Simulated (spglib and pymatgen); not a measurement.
**Sc3As2 structure problem**

```yaml
crystal:
  lattice:
    - [10.43636, 0.00000, 0.00000]
    - [0.00000, 3.83120, 0.00000]
    - [0.00000, 0.00000, 10.33871]
  atoms:
    - { symbol: Sc, position: [0.54797, 0.25000, 0.13289] }
    - { symbol: Sc, position: [0.45203, 0.75000, 0.86711] }
    - { symbol: Sc, position: [0.95203, 0.75000, 0.63289] }
    - { symbol: Sc, position: [0.04797, 0.25000, 0.36711] }
    - { symbol: Sc, position: [0.87179, 0.25000, 0.06353] }
    - { symbol: Sc, position: [0.12821, 0.75000, 0.93647] }
    - { symbol: Sc, position: [0.62821, 0.75000, 0.56353] }
    - { symbol: Sc, position: [0.37179, 0.25000, 0.43647] }
    - { symbol: Sc, position: [0.72413, 0.25000, 0.79714] }
    - { symbol: Sc, position: [0.27587, 0.75000, 0.20286] }
    - { symbol: Sc, position: [0.77587, 0.75000, 0.29714] }
    - { symbol: Sc, position: [0.22413, 0.25000, 0.70286] }
    - { symbol: As, position: [0.81318, 0.25000, 0.49527] }
    - { symbol: As, position: [0.18682, 0.75000, 0.50473] }
    - { symbol: As, position: [0.68682, 0.75000, 0.99527] }
    - { symbol: As, position: [0.31318, 0.25000, 0.00473] }
    - { symbol: As, position: [0.98593, 0.25000, 0.82177] }
    - { symbol: As, position: [0.01407, 0.75000, 0.17823] }
    - { symbol: As, position: [0.51407, 0.75000, 0.32177] }
    - { symbol: As, position: [0.48593, 0.25000, 0.67823] }
```

**Question.** Give the reciprocal lattice vectors (with 2π) and the volume of the Brillouin zone.

**Answer.** rows in 1/Å:
```
0.6020  0.0000  0.0000
0.0000  1.6400  0.0000
0.0000  0.0000  0.6077
```

Zone volume 0.6001 Å⁻³.

**Question.** Reduce the Γ-centred 3×6×3 Monkhorst–Pack mesh by symmetry and time reversal: how many points are left?

**Answer.** 16 of 54.

Coordinates from mp-22575 of the Materials Project (computed, not measured). Worked out with spglib and pymatgen to 0.01 Å.
